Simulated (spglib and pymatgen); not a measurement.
# Y4Ga12Fe: a form to analyse

```
CELL_PARAMETERS angstrom
     -4.27294     4.27294     4.27294
      4.27294    -4.27294     4.27294
      4.27294     4.27294    -4.27294
ATOMIC_POSITIONS crystal
  Y  0.00000 0.00000 0.50000
  Y  0.00000 0.50000 0.00000
  Y  0.50000 0.50000 0.50000
  Y  0.50000 0.00000 0.00000
  Ga 0.75000 0.25000 0.50000
  Ga 0.25000 0.75000 0.50000
  Ga 0.50000 0.75000 0.25000
  Ga 0.50000 0.25000 0.75000
  Ga 0.25000 0.50000 0.75000
  Ga 0.75000 0.50000 0.25000
  Ga 0.71041 0.71041 0.00000
  Ga 0.28959 0.28959 0.00000
  Ga 0.00000 0.71041 0.71041
  Ga 0.00000 0.28959 0.28959
  Ga 0.71041 0.00000 0.71041
  Ga 0.28959 0.00000 0.28959
  Fe 0.00000 0.00000 0.00000
```

**Question.** Give the reciprocal lattice vectors (with 2π) and the volume of the Brillouin zone.

**Answer.** rows in 1/Å:
```
0.0000  0.7352  0.7352
0.7352  0.0000  0.7352
0.7352  0.7352  0.0000
```

Zone volume 0.7949 Å⁻³.

**Question.** Reduce the Γ-centred 6×6×6 Monkhorst–Pack mesh by symmetry and time reversal: how many points are left?

**Answer.** 16 of 216.

Coordinates from mp-1106026 of the Materials Project (computed, not measured). By spglib and pymatgen, symprec 0.01 Å.
